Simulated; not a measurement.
Output of an unnamed-code run (abridged):

```
WARN dft: RAYON_NUM_THREADS=1 ignored (pool sized by the plan → 1); use --threads N
scf.n_bands auto-derived: 25 (N_el = 40.0; filled up to band 20; 24 by the electrons, moments and atoms)
Pseudopotentials: kind: paw
Pseudopotential: Na, paw, valence charge 9
Pseudopotential: Ga, paw, valence charge 13
Crystal: 4 atoms, lattice volume = 120.672 Å³
Basis set: ecut = 420 eV, 2373 PW (Γ)
Bands: 25, of which v1, the nominal top of the filled ones, is band 20 counted from 1 (19 counted from 0)
Symmetry: 48 space group operations
Space group: Pm-3m (ITA 221), of the structure as read, at distance tolerance 4.9e-5 Å
k-points: 35 of 729
PAW frozen core: Na, regenerated for the run's functional, and the local potential with it
PAW frozen core: Ga, regenerated for the run's functional, and the local potential with it
Initial density: superposition of atomic densities (chi_scale 0.1, normalization cell, long waves kept (reshape's long-wave potential 0.01 eV rms))
Initial wavefunctions: pseudopotential atomic-orbital guess
Eigensolver: davidson
Functional: x = slater, c = lda
SCF iter   1: F=—  HF=-8107.283282 eV  |F-HF|=—  |Δ(HF+E_count)|=         —  Δρ=3.27e-2  dr2=1.98e0  ethr=3.10e-3  ⟨swp⟩=5.7  Hψ=3819  notcnv=0
all-band conjugate gradients solve this SCF's bands
preconditioner: auto → Kerker (q_TF=auto, 2.270 Å⁻¹)
SCF iter   2: F=—  HF=-8106.721799 eV  |F-HF|=—  |Δ(HF+E_count)|=   5.61e-1  Δρ=1.19e-2  dr2=4.22e-1  ethr=3.10e-3  ⟨swp⟩=2.8  Hψ=1677  notcnv=0
SCF iter   3: F=—  HF=-8106.575004 eV  |F-HF|=—  |Δ(HF+E_count)|=   1.47e-1  Δρ=7.71e-3  dr2=1.74e-1  ethr=1.06e-3  ⟨swp⟩=2.0  Hψ=1281  notcnv=0
SCF iter   4: F=—  HF=-8106.518653 eV  |F-HF|=—  |Δ(HF+E_count)|=   5.64e-2  Δρ=2.28e-3  dr2=5.70e-3  ethr=4.36e-4  ⟨swp⟩=2.4  Hψ=1351  notcnv=0
SCF iter   5: F=—  HF=-8106.519763 eV  |F-HF|=—  |Δ(HF+E_count)|=   1.11e-3  Δρ=9.17e-4  dr2=1.33e-3  ethr=1.42e-5  ⟨swp⟩=2.0  Hψ=1346  notcnv=0
SCF iter   6: F=—  HF=-8106.519498 eV  |F-HF|=—  |Δ(HF+E_count)|=   2.64e-4  Δρ=2.76e-4  dr2=2.64e-4  ethr=3.33e-6  ⟨swp⟩=1.1  Hψ=877  notcnv=0
SCF iter   7: F=—  HF=-8106.519448 eV  |F-HF|=—  |Δ(HF+E_count)|=   5.05e-5  Δρ=9.22e-5  dr2=1.29e-5  ethr=6.60e-7  ⟨swp⟩=2.0  Hψ=1074  notcnv=0
SCF iter   8: F=—  HF=-8106.519445 eV  |F-HF|=—  |Δ(HF+E_count)|=   3.29e-6  Δρ=2.05e-5  dr2=4.18e-7  ethr=3.24e-8  ⟨swp⟩=2.0  Hψ=1156  notcnv=0
SCF iter   9: F=-8106.519445 eV  HF=-8106.519445 eV  |F-HF|=4.79e-9  |Δ(HF+E_count)|=   9.79e-8  Δρ=4.81e-6  dr2=3.69e-8  ethr=2.50e-10  ⟨swp⟩=6.1  Hψ=3997  notcnv=0
SCF 1 converged in 9 iterations: F = -8106.519445 eV  dr2 = 3.69e-8
SCF converged after 9 iterations
Free energy (F): -8106.519445 eV
Harris-Foulkes:  -8106.519445 eV  (|F-HF|=4.79e-9)
Internal energy: -8106.405879 eV  (E = F + TS)
E sigma→0 (E₀):  -8106.462662 eV
Entropy (-TS):   -0.113566 eV (-28.391 meV/atom)
Fermi energy:    2.816137 eV
--- Per-component energies (eV) ---
  E_band       = -809.688161
  E_kinetic    = 448.345551
  E_local      = -6257.715569  (includes V_loc(G=0)·N_el)
  E_nonlocal   = 739.209346
  E_hartree    = 2572.901175
  E_xc         = -168.973455
  E_vxc        = -193.983039  (∫ρ·V_xc dr)
  E_paw        = -2730.885354  (= ΣΔE_a)
  E_vpaw       = -691.358534  (= ΣTr[D̂ρ^β])
  E_aug_tail   = -0.000148  (compensation charges beyond the density's cutoff)
  E_ewald      = -2711.438575
  E_core_change = 2.151152  (= ΣΔE_core)
  E_smearing   = -0.113566  (= −TS)
  E_closure    = -0.000000  (closes the sum)
  Σ components = -8106.519445   (vs F -8106.519445, Δ=0.00e0)
--- Forces (eV/Å), atoms counted from 1 ---
  atom   1  Na     0.00000000     0.00000000    -0.00000000
   [... zero for the other atoms too ...]
  max |Σ_I F_I| component: 1.66e-29 eV/Å
--- Stress (GPa, compression-positive) ---
       -2.096668      -0.000000       0.000000
       -0.000000      -2.096668       0.000000
        0.000000       0.000000      -2.096668
  P = ⅓ Tr σ = -2.0967 GPa (-20.967 kbar)
  The stress holds the Pulay correction. Without it, at fixed plane waves, as pw.x and ABINIT print it: P = -2.1004 GPa
--- Band table (eV; the first three rows and the last of 35) ---
  k-point 0: bands = ["-49.3879", "-49.3827", "-49.3827", "-21.9349", "-21.9349", "-21.9349", "-21.8749", "-21.8749", "-21.8749", "-21.8720", "-21.8720", "-21.8720", "-12.0669", "-12.0669", "-12.0669", "-12.0659", "-12.0659", "-3.3450", "2.3442", [...]
  k-point 1: bands = ["-49.3877", "-49.3828", "-49.3827", "-21.9343", "-21.9343", "-21.9339", "-21.8752", "-21.8752", "-21.8750", "-21.8732", "-21.8723", "-21.8723", "-12.0670", "-12.0670", "-12.0669", "-12.0659", "-12.0656", "-3.2991", "2.0218", [...]
  k-point 2: bands = ["-49.3873", "-49.3832", "-49.3827", "-21.9328", "-21.9328", "-21.9313", "-21.8764", "-21.8762", "-21.8762", "-21.8752", "-21.8728", "-21.8728", "-12.0671", "-12.0671", "-12.0669", "-12.0658", "-12.0648", "-3.1730", "1.3652", [...]
  k-point 34: bands = ["-49.3845", "-49.3843", "-49.3843", "-21.9654", "-21.9041", "-21.9041", "-21.9000", "-21.8998", "-21.8998", "-21.8595", "-21.8595", "-21.8593", "-12.0683", "-12.0683", "-12.0683", "-12.0621", "-12.0621", "-2.2460", "2.1179", [...]
```

The structure:

```
CELL_PARAMETERS angstrom
      4.94161     0.00000     0.00000
      0.00000     4.94161     0.00000
      0.00000     0.00000     4.94161
ATOMIC_POSITIONS crystal
  Na 0.50000 0.00000 0.50000
  Na 0.00000 0.50000 0.50000
  Na 0.50000 0.50000 0.00000
  Ga 0.00000 0.00000 0.00000
```

Reconstruct the input of this run.

Other spellings and defaults could give the same log, and not every line can be read from it. The input that was run (DFT, LDA (PW92), plane waves, PAW files made with PBE):

Input for a build of the unnamed code from before 0.2:
```yaml
# Na3Ga
crystal:
  lattice:
    - [4.941615, 0.000000, 0.000000]
    - [0.000000, 4.941615, 0.000000]
    - [0.000000, 0.000000, 4.941615]
  atoms:
    - { symbol: Na, position_ang: [2.470807, 0.000000, 2.470807] }
    - { symbol: Na, position_ang: [0.000000, 2.470807, 2.470807] }
    - { symbol: Na, position_ang: [2.470807, 2.470807, 0.000000] }
    - { symbol: Ga, position_ang: [0.000000, 0.000000, 0.000000] }
basis:
  ecutwfc: 420.0 eV
kpoints:
  mp_grid: { grid: [9, 9, 9] }
hamiltonian:
  xc: lda
  pseudopotentials: { paw: { folder: ./paw }, kind: paw }
scf:
  occupations: { method: fermi_dirac, width: 0.136 eV }
output:
  forces: true
  eigenvalues: true
  stress: true
```

The starting cell comes from a database of computed structures (which also holds hypothetical and non-ambient phases and stackings), without a prior relaxation at this level. Its lattice was rescaled by a random factor within 2.5 % of one. The unnamed code's pressure includes its estimate of the finite-basis (Pulay) stress.

The unnamed code is a quantum-chemistry and plane-wave program.
